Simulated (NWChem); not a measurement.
System: CH$_{4}$MgOS; SMILES C[O][Mg][SH]

```xyz
8

Mg     0.0219     0.0950     0.0001
O      0.0071    -1.6715     0.0001
C      0.0127    -3.0440    -0.0001
H      0.1675    -3.4616    -1.0153
H      0.8165    -3.4592     0.6405
H     -0.9415    -3.4657     0.3746
S      0.0536     2.3993     0.0000
H     -1.2961     2.4937     0.0001
```
Atoms are numbered in this order, from 1.

Results from NWChem. Structure relaxed at the PBE0/def2-SVP level.

For level PBE/STO-3G:

* **highest occupied level (eV)**: -0.27
* **orbital gap (eV)**: 4.20
* **dipole (D)**: 0.82

Q: How do the values read with level PBE/3-21G instead?

A: 
| Property | Value |
|---|---|
| highest occupied level (eV) | -5.28 |
| orbital gap (eV) | 3.21 |
| dipole (D) | 2.65 |
